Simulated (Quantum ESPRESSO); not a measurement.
**Worked example: self-consistent single point of PbBrF (P1, 6 atoms in the cell) in Quantum ESPRESSO**

Method of the run: LDA (PZ), GBRV 1.5 ultrasoft (LDA) pseudopotentials (plane waves; Quantum ESPRESSO).

The input file:

```fortran
&CONTROL
  calculation = 'scf'
  outdir = './work'
  pseudo_dir = './'
  tprnfor = .true.
  tstress = .true.
/
&SYSTEM
  ibrav = 0
  celldm(1) = 7.908617215
  nat = 6
  ntyp = 3
  ecutwfc = 40
  ecutrho = 200
  occupations = 'fixed'
  nbnd = 32
/
&ELECTRONS
  conv_thr = 1.0d-10
/
ATOMIC_SPECIES
Pb   207.2000  pb_lda_v1.uspp.F.UPF
Br    79.9040  br_lda_v1.4.uspp.F.UPF
F     18.9984  f_lda_v1.4.uspp.F.UPF
CELL_PARAMETERS {alat}
   1.000000000     0.000000000     0.000000000
   0.000000000     1.000000000     0.000000000
   0.000000000     0.000000000     1.830879366
ATOMIC_POSITIONS {crystal}
Pb   -0.023978000    0.523166000    0.808465000
Pb    0.503473000    0.011721000    0.179190000
Br    0.504567000   -0.013348000    0.648159000
Br    0.008162000    0.513088000    0.356385000
F     0.483754000    0.471533000   -0.001021000
F     0.024021000   -0.006160000    0.008821000
K_POINTS {automatic}
4 4 2  0 0 0
```

Log, with long lists cut:

```
     G-vector sticks info
     --------------------
     sticks:   dense  smooth     PW     G-vecs:    dense   smooth      PW
     Sum         989     793    241                43229    30915    5103

     bravais-lattice index     =            0
     lattice parameter (alat)  =       7.9086  a.u.
     unit-cell volume          =     905.6521 (a.u.)^3
     number of atoms/cell      =            6
     number of atomic types    =            3
     number of electrons       =        56.00
     number of Kohn-Sham states=           32
     kinetic-energy cutoff     =      40.0000  Ry
     charge density cutoff     =     200.0000  Ry
     scf convergence threshold =      1.0E-10
     mixing beta               =       0.7000
     number of iterations used =            8  plain     mixing
     Exchange-correlation=  SLA  PZ   NOGX NOGC
                           (   1   1   0   0   0   0   0)

     crystal axes: (cart. coord. in units of alat)
               a(1) = (   1.000000   0.000000   0.000000 )
               a(2) = (   0.000000   1.000000   0.000000 )
               a(3) = (   0.000000   0.000000   1.830879 )

     reciprocal axes: (cart. coord. in units 2 pi/alat)
               b(1) = (  1.000000  0.000000  0.000000 )
               b(2) = (  0.000000  1.000000  0.000000 )
               b(3) = (  0.000000  0.000000  0.546186 )

     ./pb_lda_v1.uspp.F.UPF
     Pseudo is Ultrasoft + core correction, Zval = 14.0
     Using radial grid of  899 points,  6 beta functions with:
     Q(r) pseudized with  6 coefficients,  rinner =    1.000   1.000   1.000
                                                       1.000   1.000

     ./br_lda_v1.4.uspp.F.UPF
     Pseudo is Ultrasoft + core correction, Zval =  7.0
     Using radial grid of  879 points,  6 beta functions with:
     Q(r) pseudized with  8 coefficients,  rinner =    1.100   1.100   1.100
                                                       1.100   1.100

     ./f_lda_v1.4.uspp.F.UPF
     Pseudo is Ultrasoft, Zval =  7.0
     Using radial grid of  799 points,  4 beta functions with:
     Q(r) pseudized with  8 coefficients,  rinner =    0.950   0.950   0.950

     atomic species   valence    mass     pseudopotential
     Pb               14.00   207.20000     Pb( 1.00)
     Br                7.00    79.90400     Br( 1.00)
     F                 7.00    18.99840     F ( 1.00)

     No symmetry found

   Cartesian axes

     site n.     atom                  positions (alat units)
         1        Pb     tau(   1) = (  -0.0239780   0.5231660   1.4802019  )
         2        Pb     tau(   2) = (   0.5034730   0.0117210   0.3280753  )
         3        Br     tau(   3) = (   0.5045670  -0.0133480   1.1867009  )
         4        Br     tau(   4) = (   0.0081620   0.5130880   0.6524979  )
         5        F      tau(   5) = (   0.4837540   0.4715330  -0.0018693  )
         6        F      tau(   6) = (   0.0240210  -0.0061600   0.0161502  )

     number of k points=    20
                       cart. coord. in units 2pi/alat
        k(    1) = (   0.0000000   0.0000000   0.0000000), wk =   0.0625000
        k(    2) = (   0.0000000   0.0000000  -0.2730928), wk =   0.0625000
        k(    3) = (   0.0000000   0.2500000   0.0000000), wk =   0.1250000
   [... 17 lines left out ...]

     Dense  grid:    43229 G-vectors     FFT dimensions: (  36,  36,  72)

     Smooth grid:    30915 G-vectors     FFT dimensions: (  32,  32,  60)

     Initial potential from superposition of free atoms

     starting charge      55.9964, renormalised to      56.0000

     negative rho (up, down):  3.175E-02 0.000E+00

     Self-consistent Calculation

     iteration #  1     ecut=    40.00 Ry     beta= 0.70
     Davidson diagonalization with overlap
     ethr =  1.00E-02,  avg # of iterations =  2.0

     Threshold (ethr) on eigenvalues was too large:
     Diagonalizing with lowered threshold

     Davidson diagonalization with overlap
     ethr =  9.48E-04,  avg # of iterations =  1.0

     negative rho (up, down):  2.842E-02 0.000E+00

     total energy              =    -518.44039598 Ry
     estimated scf accuracy    <       0.51223935 Ry

     iteration #  2     ecut=    40.00 Ry     beta= 0.70
     Davidson diagonalization with overlap
     ethr =  9.15E-04,  avg # of iterations =  3.1

     negative rho (up, down):  2.922E-02 0.000E+00

     total energy              =    -518.42668450 Ry
     estimated scf accuracy    <       1.15912722 Ry

     iteration #  3     ecut=    40.00 Ry     beta= 0.70
     Davidson diagonalization with overlap
     ethr =  9.15E-04,  avg # of iterations =  2.9

     negative rho (up, down):  2.925E-02 0.000E+00

     total energy              =    -518.67115405 Ry
     estimated scf accuracy    <       0.09837593 Ry

   [... 9 blocks of this kind left out ...]

     iteration # 13     ecut=    40.00 Ry     beta= 0.70
     Davidson diagonalization with overlap
     ethr =  1.16E-11,  avg # of iterations =  5.5

     negative rho (up, down):  2.915E-02 0.000E+00

     total energy              =    -518.68577170 Ry
     estimated scf accuracy    <          1.6E-09 Ry

     iteration # 14     ecut=    40.00 Ry     beta= 0.70
     Davidson diagonalization with overlap
     ethr =  2.84E-12,  avg # of iterations =  4.3

     negative rho (up, down):  2.916E-02 0.000E+00

     End of self-consistent calculation

          k = 0.0000 0.0000 0.0000 (  3821 PWs)   bands (ev):

   -16.3845 -15.9679  -9.9593  -9.9359  -9.9324  -9.9267  -9.8945  -9.7452
    -9.7364  -9.7286  -9.6607  -9.6116  -7.9516  -7.3511  -1.7153  -0.3847
     1.0116   1.0775   2.1588   2.3933   2.5519   3.1691   3.8870   4.2336
     4.2548   4.9802   4.9850   5.3876   8.8214  10.0490  11.1759  11.3481

          k = 0.0000 0.0000-0.2731 (  3838 PWs)   bands (ev):

   -16.3844 -15.9680  -9.9575  -9.9354  -9.9320  -9.9268  -9.8945  -9.7446
    -9.7367  -9.7294  -9.6608  -9.6115  -7.9692  -7.3395  -1.5246  -0.6922
     1.0254   1.0991   2.1562   2.3868   2.5505   3.1730   4.0330   4.1114
     4.2396   5.1227   5.1337   5.7196   8.0337   9.5119  11.2834  11.4304

   [... 18 blocks of this kind left out ...]

     highest occupied, lowest unoccupied level (ev):     5.7196    8.0337

!    total energy              =    -518.68577170 Ry
     estimated scf accuracy    <          5.1E-11 Ry

     The total energy is the sum of the following terms:
     one-electron contribution =    -178.10027876 Ry
     hartree contribution      =     124.91516489 Ry
     xc contribution           =    -196.13351564 Ry
     ewald contribution        =    -269.36714219 Ry

     convergence has been achieved in  14 iterations

     negative rho (up, down):  2.916E-02 0.000E+00

     Forces acting on atoms (cartesian axes, Ry/au):

     atom    1 type  1   force =     0.00521820   -0.00406821   -0.00328270
     atom    2 type  1   force =    -0.00120091   -0.00273042    0.01789185
     atom    3 type  2   force =    -0.00137490    0.00321147    0.00984076
     atom    4 type  2   force =     0.00145009   -0.00770066   -0.00582274
     atom    5 type  3   force =     0.01021096    0.01477583   -0.00608212
     atom    6 type  3   force =    -0.01430344   -0.00348801   -0.01254506

     Total force =     0.036354     Total SCF correction =     0.000034

     negative rho (up, down):  2.916E-02 0.000E+00
          total   stress  (Ry/bohr**3)                   (kbar)     P=      -33.04
  -0.00024429  -0.00000846  -0.00000358          -35.94       -1.24       -0.53
  -0.00000846  -0.00023279  -0.00001815           -1.24      -34.24       -2.67
  -0.00000358  -0.00001815  -0.00019680           -0.53       -2.67      -28.95

   JOB DONE.
```

The run converged in 14 iterations.

The starting cell comes from a database of computed structures (which also holds hypothetical and non-ambient phases and stackings), without a prior relaxation at this level. Its atoms were displaced at random from the sites of space group no. 129. Spin-orbit coupling is off. With a pressure of about -3 GPa the cell is away from its equilibrium volume at this level.

Cost on one core of a shared machine: roughly 70 s.
